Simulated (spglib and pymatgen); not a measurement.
Space group F-43m (No. 216); a = b = c = 5.9758 Å, α = β = γ = 90.00°

```tsv
atom	site	symmetry	x	y	z
Be	4c	-43m	0.2500	0.2500	0.2500
Be	16e	.3m	0.6246	0.6246	0.6246
Pd	4a	-43m	0.0000	0.0000	0.0000
```

Q: What layers does a cut along (110) meet, and what is the surface unit cell?

A: Surface mesh 4.226 Å × 5.976 Å, angle 90.0°, area 25.25 Å². The stacking repeats (up to a lateral shift) every 2.113 Å. Layers (atoms within 0.1 Å grouped), per mesh:

```tsv
layer	height (Å)	atoms	gap to next (Å)
1	0.00	Be2	1.06
2	1.06	Be3 Pd	1.06
```

Structure: Materials Project mp-650, relaxed with DFT. Analysis: spglib and pymatgen, 0.01 Å.
